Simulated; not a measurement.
The program is run on the (110) slab of Ni3Si (cut from a parent of space group no. 221; 12 atoms in the cell), and the run fails. The aim is a self-consistent single point with DFT, PBE, plane waves, PAW files.

Cell that was meant: a = 3.5876 Å, b = 5.0736 Å, c = 20.2049 Å, α = 90.00°, β = 90.00°, γ = 90.00°.

Part of the input:

```yaml
  occupations:
    method: cold
    width: 0.136 eV
  max_iter: 40
  convergence:
    dr2_threshold: 1.0e-22 eV
output:
  forces: true
  eigenvalues: true
```

Log, with long lists cut:

```
SCF iter   1: F=—  HF=-54472.135323 eV  |F-HF|=—  |Δ(HF+E_count)|=         —  Δρ=9.85e-2  dr2=5.30e1  ethr=3.10e-3  ⟨swp⟩=10.6  Hψ=8177  notcnv=0  defer=33
all-band conjugate gradients solve this SCF's bands
preconditioner: auto → LDOS
SCF iter   2: F=—  HF=-54543.901373 eV  |F-HF|=—  |Δ(HF+E_count)|=    7.18e1  S|Δr|=    0.00e0  Δρ=5.47e-1  dr2=2.75e3  ethr=3.10e-3  ⟨swp⟩=13.3  Hψ=7481  notcnv=0  defer=144  recentre
   [... lines left out ...]
SCF iter  38: F=—  HF=-54464.709810 eV  |F-HF|=—  |Δ(HF+E_count)|=  9.46e-11  S|Δr|=    0.00e0  Δρ=2.07e-12  dr2=1.91e-20  ethr=1.00e-12  ⟨swp⟩=13.1  Hψ=5999  notcnv=0
SCF iter  39: F=—  HF=-54464.709810 eV  |F-HF|=—  |Δ(HF+E_count)|=  5.09e-11  S|Δr|=    0.00e0  Δρ=6.42e-13  dr2=1.38e-21  ethr=1.00e-12  ⟨swp⟩=1.0  Hψ=3072  notcnv=0
SCF iter  40: F=—  HF=-54464.709810 eV  |F-HF|=—  |Δ(HF+E_count)|=  7.28e-11  S|Δr|=    0.00e0  Δρ=6.03e-13  dr2=9.73e-22  ethr=1.00e-12  ⟨swp⟩=1.0  Hψ=3072  notcnv=0
Error: did not converge after 40 iterations: dr2 = 9.73e-22 (threshold 1.00e-22), under the density mixer `msr1`, which `scf.mixing.algorithm: auto` chose by the deck's other keys (type `scf.mixing.algorithm: msr1` to keep it); raise `scf.max_iter`, which need not help a stalled SCF, or adjust the mixing (`scf.mixing`) or, under a smearing, its width (`scf.occupations.width`, in either direction: another width is another result); this SCF holds its density and magnetisation to the symmetry operations that it keeps, and cannot end on a state that breaks one of them: if the state sought breaks one, re-run with `crystal.symmetry.detect: false`, without [...]
```

Problem. Diagnose the run.

Solution. The fault is a threshold far tighter than needed, beside a limit on iterations. Each further decade of the residual costs iterations, and near the noise of double precision and of the grids the loop may never get there. To fix it, use a threshold that the task needs. The run ended unconverged after 40 iterations.

An input that runs soundly differs in these lines (not the only fix; some lines may just follow from the change or write a value another way):
```diff
-  max_iter: 40
-  convergence:
-    dr2_threshold: 1.0e-22 eV
```

With that input, the run converged in 20 iterations: free energy E − TS (on the zero of these files) -54464.7098 eV; Fermi level (on the code's own zero) 3.22 eV; pressure averaged over the cell with its vacuum -5.35 GPa; largest force (vector length) 1.409 eV/Å (DFT, PBE, plane waves, PAW files).

On the sound input: the starting cell has typed, rounded lattice constants, without a prior relaxation at this level. The slab is cut from that crystal, and its faces are unrelaxed. Its lattice was rescaled in the plane by a random factor within 2.5 % of one. Spin polarisation is off. The two faces of this cut differ, and no dipole correction was used. Forces in this geometry exceed 1 eV/Å.

Keys are those of the program.
